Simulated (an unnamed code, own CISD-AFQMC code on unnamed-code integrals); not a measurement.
H2OSi, SMILES `O[SiH]` (H–O–Si–H torsion 0°) (charge 0, multiplicity 1).

Cartesian coordinates (Å):
```xyz
4

O     -0.9013     0.3491    -0.0095
Si     0.6814     0.8246    -0.0070
H     -1.1026    -0.5895     0.0019
H      1.3226    -0.5842     0.0146
```
Charge 0, multiplicity 1.

Frozen-core energies in cc-pVDZ from the unnamed code at a geometry from PBE0-D3(BJ)/def2-TZVP; the HF reference has <S^2> = 0.00 (restricted, and unstable towards unrestricted orbitals) and the T1 diagnostic is 0.018.

```csv
level,energy (Ha)
HF,-364.94500
MP2,-365.21891
CCSD,-365.24283
CCSD(T),-365.24988
```

Problem. Estimate the energies of CCSDT, CCSDT(Q), phaseless AFQMC, CISD trial (own CISD-AFQMC code on the unnamed code integrals; ±0.31 mHa) and CCSDTQ, and give each level's difference from CCSDTQ.

Solution. 
| level | energy (Ha) | difference from CCSDTQ (mHa) |
|---|---|---|
| MP2 | -365.21891 | 32.35 |
| CCSD | -365.24283 | 8.42 |
| CCSD(T) | -365.24988 | 1.38 |
| CCSDT | -365.25051 | 0.75 |
| CCSDT(Q) | -365.25134 | -0.08 |
| phaseless AFQMC, CISD trial (own CISD-AFQMC code on the unnamed code integrals; ±0.31 mHa) | -365.25151 | -0.25 |
| CCSDTQ | -365.25125 | 0.00 |
